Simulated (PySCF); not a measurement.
Gas-phase reaction: ZrCl₃OH + HOCl ⇌ ZrCl₄.H₂O + O

Energies from PySCF (xtb for GFN2), thermal terms from the rigid-rotor harmonic-oscillator model, ideal gas at 1 bar. † marks an energy on the PBE0/def2-TZVP geometry and frequencies; other levels use their own. CCSD(T) freezes the core. Open shells (unrestricted): O (multiplicity 3, electronic degeneracy 9); the rest are closed-shell singlets. GFN2 has no spin-polarisation term. Spin-orbit splitting is ignored; it lowers the true energy and changes the entropy of O. Zr: scalar-relativistic def2 core potential, no spin-orbit coupling. Adducts (ZrCl₄.H₂O) have no counterpoise correction, and HF, PBE, BLYP, B3LYP and PBE0 lack dispersion. ZrCl₃OH, ZrCl₄.H₂O: computed as isolated molecules; such fragments, hydroxides, amides, oligomers or adducts are transient or little studied in the gas. CCSD(T) isn't extrapolated to the basis-set limit. The harmonic model lacks anharmonicity and excited electronic states, which grow with temperature; levels with a mode under 35 cm⁻¹ are left out. Soft modes under 120 cm⁻¹ make the harmonic entropy rough for ZrCl₃OH, ZrCl₄.H₂O.

ΔH° and ΔS° at 298 K: BLYP/def2-TZVP† 209 kJ, -15 J/K; CCSD(T)/def2-SVP† 90 kJ, -15 J/K; GFN2-xTB 440 kJ, -11 J/K; HF/def2-TZVP† -60 kJ, -15 J/K.

With the heat capacities included, give log10 K (1 bar) at 800, 1000, 1200, 1400, 1800 K from BLYP/def2-TZVP†, CCSD(T)/def2-SVP†, GFN2-xTB, HF/def2-TZVP†.


| T (K) | BLYP/def2-TZVP† | CCSD(T)/def2-SVP† | GFN2-xTB | HF/def2-TZVP† |
|---|---|---|---|---|
| 800 | -14.2 | -6.4 | -29.0 | 3.4 |
| 1000 | -11.3 | -5.1 | -23.1 | 2.7 |
| 1200 | -9.4 | -4.3 | -19.2 | 2.3 |
| 1400 | -8.0 | -3.6 | -16.4 | 2.0 |
| 1800 | -6.2 | -2.7 | -12.6 | 1.6 |
